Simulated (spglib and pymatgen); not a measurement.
**Cs4Fe3F10: a form to analyse**

An unreduced description of a crystal follows.

```
CELL_PARAMETERS angstrom
     -3.94235   -19.60011    -0.36453
     14.10770    -7.49258    -0.57586
      6.49423     3.90198     1.96268
ATOMIC_POSITIONS crystal
  Cs 0.20448 0.45774 0.98037
  Cs 0.71548 0.16434 0.27377
  Cs 0.21548 0.94674 0.49137
  Cs 0.99878 0.41094 0.02717
  Cs 0.49878 0.13354 0.30457
  Cs 0.70448 0.67534 0.76277
  Cs 0.42118 0.48854 0.94957
  Cs 0.92118 0.21114 0.22697
  F  0.48268 0.93224 0.50587
  F  0.21738 0.69794 0.74017
  F  0.43728 0.68984 0.74827
  F  0.14678 0.15614 0.85297
  F  0.93728 0.97764 0.46047
  F  0.09318 0.42784 0.51027
  F  0.57578 0.72714 0.13997
  F  0.32678 0.69424 0.24387
  F  0.98268 0.64444 0.79367
  F  0.70258 0.92414 0.51397
  F  0.07578 0.66334 0.20377
  F  0.64678 0.09234 0.91677
  F  0.27318 0.52974 0.33737
  F  0.77318 0.46594 0.40117
  F  0.59318 0.92784 0.01027
  F  0.84418 0.95874 0.05037
  F  0.71738 0.40934 0.02877
  F  0.82678 0.19424 0.74387
  F  0.34418 0.89494 0.11417
  F  0.20258 0.21274 0.22537
  Fe 0.83658 0.78274 0.65537
  Fe 0.95998 0.81104 0.62707
  Fe 0.08338 0.83934 0.59877
  Fe 0.45998 0.81104 0.62707
  Fe 0.58338 0.53594 0.90217
  Fe 0.33658 0.08614 0.35197
```

Question: Find the space group, the conventional cell and the occupied Wyckoff positions.

Answer: Orthorhombic, point group mmm, Pearson symbol oS68; the primitive cell holds 34 atoms. Sites, in one of the equivalent choices of origin:

Space group Cmce (No. 64); a = 6.278 Å, b = 14.339 Å, c = 13.937 Å, α = 90.00°, β = 90.00°, γ = 90.00°

```tsv
atom	site	symmetry	x	y	z
Cs	8f	m..	0.0000	0.2555	0.3912
Cs	8f	m..	0.0000	0.4612	0.1387
Fe	8f	m..	0.0000	0.1234	0.1517
Fe	4a	2/m..	0.0000	0.0000	0.0000
F	8f	m..	0.0000	0.2574	0.1443
F	8f	m..	0.0000	0.4773	0.3561
F	16g	1	0.2145	0.0987	0.0319
F	8e	.2.	0.2500	0.1168	0.2500
```

The structure is the DFT-relaxed one (GGA, GGA+U or r2SCAN) of Materials Project entry mp-616023. Analysis: spglib and pymatgen, 0.01 Å.
